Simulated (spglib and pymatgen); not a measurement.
Space group Pnma (No. 62); a = 8.1772 Å, b = 16.4053 Å, c = 4.1593 Å, α = 90.00°, β = 90.00°, γ = 90.00°

```csv
atom,site,symmetry,x,y,z
La,8d,1,0.1298,0.1117,0.2178
S,8d,1,0.1254,0.5672,0.2385
S,4c,.m.,0.3937,0.2500,0.1408
S,4c,.m.,0.0986,0.2500,0.6609
```

All S atoms are moved by 0.15 Å along [100], the rest is kept.

Q: Which space group has the crystal after this change?

A: Orthorhombic, point group mm2 (order 4, from 8), Pearson symbol oP24. Geometry alone; nothing is said of energy. Sites in one of the equivalent settings:

Space group Pmc2₁ (No. 26); a = 16.405 Å, b = 4.159 Å, c = 8.177 Å, α = β = γ = 90.00°

| atom | site | symmetry | x | y | z |
|---|---|---|---|---|---|
| La | 4c | 1 | 0.1383 | 0.0322 | 0.6298 |
| La | 4c | 1 | 0.3617 | 0.4678 | 0.3702 |
| S | 4c | 1 | 0.1828 | 0.4885 | 0.3930 |
| S | 4c | 1 | 0.3172 | 0.0115 | 0.6437 |
| S | 2a | m.. | 0.0000 | 0.1092 | 0.9121 |
| S | 2b | m.. | 0.5000 | 0.3908 | 0.1246 |
| S | 2a | m.. | 0.0000 | 0.4109 | 0.1169 |
| S | 2b | m.. | 0.5000 | 0.0891 | 0.9198 |

The structure is the DFT-relaxed one (GGA, GGA+U or r2SCAN) of Materials Project entry mp-1508. (spglib and pymatgen; tolerance 0.01 Å.)
